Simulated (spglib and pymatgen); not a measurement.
An unreduced description of a crystal follows.

```xyz
32
Lattice="8.1132 7.0605 6.6791 -9.3880 0.0000 0.0000 8.1132 0.0000 6.6791" Properties=species:S:1:pos:R:3 pbc="T T T"
Dy     7.3875     0.1921     6.7336
Dy     4.1400     2.0497     5.0865
Dy     3.5026     3.5663     8.4261
Dy    -1.9545     1.8937     3.5904
Dy     6.7961     3.7224     6.9299
Dy    10.0436     5.5800     8.5770
Dy     6.7501     5.4239    10.0731
Dy     1.2929     0.0361     5.2375
O      3.4958     1.5760     7.2225
O      4.5471     4.0034     6.4557
O     -7.8648     0.4731     0.5287
O      1.2998     5.1062     6.4410
O     11.7725     6.8057    11.8745
O      5.6675     3.7534     9.0065
O     -4.2035     1.6127     3.1162
O      7.7833     2.0427     8.3239
O      3.0218     5.8709     8.5349
O      8.9991     5.1429    10.5473
O      1.1363     3.2754     8.4681
O     -0.8720     0.2232     4.6571
O      6.3049     1.8626     5.6669
O     -0.9673     3.5734     4.9843
O      1.7737     2.3406     5.1286
O      7.8787     5.3929     7.9966
O      1.9372     0.5098     3.1015
O     -2.3504     0.0431     2.0001
O      4.1332     4.0401     3.8829
O      6.4002     5.5729     5.3397
V      0.8600     3.8756     5.2381
V      1.4974     1.7405     1.8986
V      4.5729     5.2707     5.0859
V     -4.1777     0.3453     1.7463
```

Q: What is the symmetry of this crystal? Give space group, standard cell and sites.

A: Monoclinic, point group 2/m, Pearson symbol mP32; the primitive cell holds 32 atoms. Sites, in one of the equivalent choices of origin:

Space group P2₁/c (No. 14); a = 9.3880 Å, b = 7.0605 Å, c = 6.7996 Å, α = 90.00°, β = 100.81°, γ = 90.00°

```json
[
 {"atom": "Dy", "site": "4e", "symmetry": "1", "x": "0.8499", "y": "0.3574", "z": "0.0113"},
 {"atom": "Dy", "site": "4e", "symmetry": "1", "x": "0.5295", "y": "0.3795", "z": "0.2353"},
 {"atom": "V", "site": "4e", "symmetry": "1", "x": "0.1962", "y": "0.4012", "z": "0.4886"},
 {"atom": "O", "site": "4e", "symmetry": "1", "x": "0.3925", "y": "0.6161", "z": "0.0756"},
 {"atom": "O", "site": "4e", "symmetry": "1", "x": "0.2213", "y": "0.9193", "z": "0.1937"},
 {"atom": "O", "site": "4e", "symmetry": "1", "x": "0.3960", "y": "0.1416", "z": "0.0266"},
 {"atom": "O", "site": "4e", "symmetry": "1", "x": "0.1249", "y": "0.5755", "z": "0.3085"},
 {"atom": "O", "site": "4e", "symmetry": "1", "x": "0.1011", "y": "0.3162", "z": "0.0050"}
]
```

Coordinates from mp-1200746 of the Materials Project (computed, not measured). (spglib and pymatgen; tolerance 0.01 Å.)
